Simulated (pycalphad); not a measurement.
Source of the numbers: pycalphad with the COST 507 light-alloy database (1999); pressure 1 atm. These are 1990s assessments: newer ones move some temperatures and phases. Phase fractions are per mole of atoms.

### Question
Compare equilibrium and Scheil-Gulliver solidification of Al-17.5Zn (at.%).

### Answer
Both start at the liquidus, 599 °C. In full equilibrium the last liquid goes at 524 °C (range 75 K), and at 507 °C the alloy holds fcc. With no diffusion in the solid (Scheil-Gulliver, steps of 2 K) the liquid lasts to an invariant point at 381 °C (range 218 K), where the last 0.05 of it freezes; the solid then holds fcc 0.96, hcp (Zn) 0.04.

```
last step ahead of the change, T (°C)  liquid left there  liquid composition there (at.%)  solids forming below it
-------------------------------------  -----------------  -------------------------------  -----------------------
599                                                 1.00                          17.5 Zn                      fcc
381                                                 0.05                          88.3 Zn           fcc + hcp (Zn)
```
Solids once formed stay as they are in this model, so peritectic reactions do not proceed; the changes are located to one step.
